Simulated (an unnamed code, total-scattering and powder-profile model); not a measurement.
**Mg4SeS3: reading the sample from its peak shapes and positions**

Space group P-4m2 (no. 115), a = 4.0840 Å, c = 11.5209 Å.

| site | atom | x | y | z |
| --- | --- | --- | --- | --- |
| 1d | Se | 0 | 0 | 1/2 |
| 2f | S | 1/2 | 1/2 | 0.7574 |
| 1a | S | 0 | 0 | 0 |
| 2g | Mg | 0 | 1/2 | 0.8788 |
| 2g | Mg | 0 | 1/2 | 0.3646 |

The structure is made up (other elements in a known structure type) and was relaxed with DFT (PBE) in that symmetry; it need not be stable.

Simulated profile: kinematic lines, pseudo-Voigt shape with a Gaussian part from the instrument and a Lorentzian part 0.9λ/(D cos θ) + 4ε tan θ from the sample; no absorption or asymmetry.

Set-up: Cu Kα1+Kα2 X-rays, λ = 1.5406 Å (Kα1); 5° to 50° in steps of 0.013°; instrument width H² = U tan²θ + V tan θ + W with U = 0.0294, V = -0.00363, W = 0.00974 deg²; strongest peak 30000 counts, Poisson noise, background 5 % of it at low angle.

Reference scan (large, strain-free, randomly oriented crystallites), peaks as picked:

```tsv
2θ (°)	height	FWHM (°)
7.675	16.0	0.102
15.385	4.0	0.112
21.757	4.2	0.123
23.109	9.4	0.132
26.749	100.0	0.132
30.993	5.0	0.185
31.953	4.4	0.157
34.735	2.5	0.158
38.224	1.8	0.145
39.005	2.9	0.186
44.381	41.0	0.197
45.161	1.9	0.191
47.252	0.7	0.251
```

Second sample, same set-up:

| 2θ (°) | height | FWHM (°) |
| --- | --- | --- |
| 7.685 | 12.8 | 0.688 |
| 15.382 | 3.7 | 0.680 |
| 21.773 | 5.0 | 0.408 |
| 23.111 | 10.6 | 0.600 |
| 26.758 | 100.0 | 0.707 |
| 31.003 | 7.9 | 0.748 |
| 31.962 | 6.3 | 0.375 |
| 34.768 | 3.3 | 0.626 |
| 39.038 | 4.4 | 1.265 |
| 44.400 | 55.9 | 0.776 |

Picked widths are read at half the prominence, so those of peaks with close neighbours or at the end of the range are artefacts.

With this source every line has a Kα2 partner of half the height 0.285° tan θ higher; where the pair is resolved both are picked and the widths read narrow. Widths of the Kα1 components of isolated lines, as a doublet fit would give them without noise (reference, second sample): 001 0.098° and 0.679°, 002 0.099° and 0.683°, 102 0.103° and 0.697°, 112 0.107° and 0.711°.

Q: Name the cause of the difference and estimate its size.

The peaks are wider. Take the Kα1 widths H, against H₀ of the reference:

| hkl | 2θ (°) | H (°) | H₀ (°) | β cos θ (10⁻³) | 4 sin θ |
| --- | --- | --- | --- | --- | --- |
| 001 | 7.67 | 0.679 | 0.098 | 11.570 | 0.267 |
| 002 | 15.37 | 0.683 | 0.099 | 11.569 | 0.535 |
| 102 | 26.74 | 0.697 | 0.103 | 11.570 | 0.925 |
| 112 | 34.72 | 0.711 | 0.107 | 11.570 | 1.194 |

With β = H − H₀²/H in radians, a Williamson–Hall line β cos θ = 0.9λ/D + 4ε sin θ has intercept 11.570×10⁻³ and slope 0.000×10⁻³, so D ≈ 12 nm and no strain shows.

The simulation used crystallites of 12 nm.

The run (unnamed code, cell relaxation, PBE, Mg4SeS3, 8 atoms, k-mesh 6×6×3, cutoff 420 eV) took 24 s on 4 threads of Arm Neoverse V1, shared host.

[Logs are printed without paths, hosts, clocks, repeated set-up lines and the standing remarks that a program may print on its own settings, such as how far it seeks lower states.]

[A formula made up here can match a known compound.]
